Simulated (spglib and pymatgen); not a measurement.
A powder of Sc2InNi2 is tetragonal.

Simulated powder pattern, Cu Kα, λ = 1.54184 Å (kinematic, ideal powder, no thermal factors, no anomalous dispersion; the 18 strongest lines at most, above 1 %, up to 2θ = 90°):

```csv
2θ (°),I/Imax (%)
24.96,17
26.77,35
32.20,17
35.58,28
36.92,72
39.09,100
39.95,95
45.08,11
45.85,14
48.74,41
53.89,13
55.16,20
57.78,11
61.79,11
66.85,11
70.25,32
73.38,28
81.61,12
```

Task: Assign Miller indices and find the cell.

Result: Centring P, a = 7.1360 Å, b = 7.1360 Å, c = 3.3304 Å, α = 90.00°, β = 90.00°, γ = 90.00°. Lines: 24.96° (200), 26.77° (001), 32.20° (111), 35.58° (220), 36.92° (201), 39.09° (211), 39.95° (310), 45.08° (221), 45.85° (320), 48.74° (311), 53.89° (321), 55.16° (002), 57.78° (420), 61.79° (331), 66.85° (510), 70.25° (312), 73.38° (511), 81.61° (441). The structure behind the pattern has space group P4/mbm (No. 127); the lines alone need not fix it.

The structure is the DFT-relaxed one (GGA, GGA+U or r2SCAN) of Materials Project entry mp-13416. (spglib and pymatgen; tolerance 0.01 Å.)
